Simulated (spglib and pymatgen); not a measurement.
Space group C2/c (No. 15); a = 10.518 Å, b = 9.894 Å, c = 5.472 Å, α = 90.00°, β = 102.33°, γ = 90.00°

| atom | site | symmetry | x | y | z |
|---|---|---|---|---|---|
| V | 8f | 1 | 0.1940 | 0.0852 | 0.2833 |
| Ag | 4e | 2 | 0.0000 | 0.2324 | 0.7500 |
| Ag | 4e | 2 | 0.0000 | 0.4118 | 0.2500 |
| O | 8f | 1 | 0.1301 | 0.2281 | 0.1505 |
| O | 8f | 1 | 0.1416 | 0.0536 | 0.5711 |
| O | 8f | 1 | 0.3572 | 0.0909 | 0.3431 |

Question: Do the factor-group analysis of the Γ-point phonons.

Answer: Point group 2/m, 20 atoms in the primitive cell, 60 modes. Γ = 14Ag + 16Bg + 14Au + 16Bu. Acoustic: Au + 2Bu. IR active: 13Au + 14Bu. Raman active: 14Ag + 16Bg. Silent: none. (Labels as in phonopy's character tables, standard setting.)

Structure: Materials Project mp-624691, relaxed with DFT. Worked out with spglib and pymatgen to 0.01 Å.
